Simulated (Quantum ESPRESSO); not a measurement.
**BaSnO₃: field gradients at the nuclei**

```yaml
crystal:
  lattice:
    - [4.14347, 0.00000, 0.00000]
    - [0.00000, 4.14347, 0.00000]
    - [0.00000, 0.00000, 4.14347]
  atoms:
    - { symbol: Ba, position: [0.50000, 0.50000, 0.50000] }
    - { symbol: Sn, position: [0.00000, 0.00000, 0.00000] }
    - { symbol: O, position: [0.00000, 0.50000, 0.00000] }
    - { symbol: O, position: [0.50000, 0.00000, 0.00000] }
    - { symbol: O, position: [0.00000, 0.00000, 0.50000] }
```
The cell comes from the Materials Project (a computed structure). It is BaSnO3 in Pm-3m. Stability against distortions was not tested.

Principal values are ordered |Vxx| ≤ |Vyy| ≤ |Vzz|, η = (Vxx − Vyy)/Vzz, and C_Q = eQVzz/h is given by its size. Cores are frozen. Against all-electron runs on small test molecules, this scheme's |Vzz| missed by −2 to +6 % on O.

Quadrupole moments taken as inputs (sizes, barn, from the tables of PySCF and pymatgen): ¹³⁷Ba 0.245, ¹⁷O 0.0256.

Problem. What do the calculations give at each independent site (field gradients by PBE PAW (JTH datasets; density from pw.x of a modified build of Quantum ESPRESSO, gradients reconstructed from it by a script), 22.5 Ha, k-mesh 6×6×6 through Γ)?

Solution. 
| site | site symmetry | Vzz (10²¹ V/m²) | η_Q | ∣C_Q∣ (MHz) |
|---|---|---|---|---|
| Ba (atom 1) | m-3m | 0 | – | 0 (¹³⁷Ba) |
| Sn (atom 2) | m-3m | 0 | – | – |
| O (atoms 3, 4, 5) | 4/mmm | 10.86 | 0.00 | 6.72 (¹⁷O) |
